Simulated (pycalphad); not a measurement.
CALPHAD calculation (pycalphad, COST 507 light-alloy database (1999)), 1 atm. The data set is of 1999 and partly superseded. Amounts are mole fractions of atoms. Diffusion is slow at the low end, where real alloys seldom reach equilibrium.

Give the equilibrium state of Al-1.22Mg-8.93Mn (at.%) at 375 K.


```
T = 375.00 K, P = 101325 Pa, N = 1 mol of atoms
G = -20425 J/mol, H = -9294 J/mol, S = 29.68 J/(mol K)  (SER reference)
chemical potentials (J/mol): Al -10950, Mg -17919, Mn -116100
phase             fraction      x(Al)      x(Mg)      x(Mn)
AL12MN              0.7443     0.9231       none     0.0769
AL6MN               0.2243     0.8571       none     0.1429
ALMG_BETA           0.0314     0.6114     0.3886       none
```

Give the equilibrium state of Al-1.22Mg-8.93Mn (at.%) at 825 K.


```
T = 825.00 K, P = 101325 Pa, N = 1 mol of atoms
G = -39448 J/mol, H = 3794 J/mol, S = 52.41 J/(mol K)  (SER reference)
chemical potentials (J/mol): Al -31792, Mg -53177, Mn -114599
phase             fraction      x(Al)      x(Mg)      x(Mn)
AL6MN               0.6203     0.8571       none     0.1429
FCC_A1              0.3797     0.9661     0.0321     0.0018
```

Database names, with the compositions (at.%) that they take in these runs: AL6MN: Al 86 Mn 14; ALMG_BETA: Al 61 Mg 39; AL12MN: Al 92 Mn 8. FCC_A1 is fcc. An entry "none" or "no" means that the model of the phase leaves that element out.
